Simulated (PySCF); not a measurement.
# C$_{5}$H$_{4}$, SMILES `C#CC1=CC1` (charge 0, multiplicity 1)

Computed with PBE-D3(BJ)/def2-TZVP // PBE0-D3(BJ)/def2-TZVP (PySCF 2.14.0).

| Property | Value |
|---|---|
| HOMO | -5.94 eV |
| dipole moment | 0.34 D |
| HOMO–LUMO gap | 3.87 eV |
| LUMO | -2.07 eV |
| total energy | -192.5959 Ha |
| cost | around 50 core-seconds (rough) |

Bonded distances (Å): C1–C2 1.204, C1–H6 1.064, C2–C3 1.387, C3–C4 1.296, C3–C5 1.508, C4–C5 1.489, C4–H7 1.077, C5–H8 1.090, C5–H9 1.090. Angles (°): C2–C1–H6 179.4, C1–C2–C3 178.1, C2–C3–C4 151.9, C2–C3–C5 144.5, C4–C3–C5 63.6, C3–C4–C5 65.1, C3–C4–H7 148.6, C5–C4–H7 146.3, C3–C5–C4 51.2, C3–C5–H8 118.9, C3–C5–H9 118.9, C4–C5–H8 119.7, C4–C5–H9 119.7, H8–C5–H9 114.2.
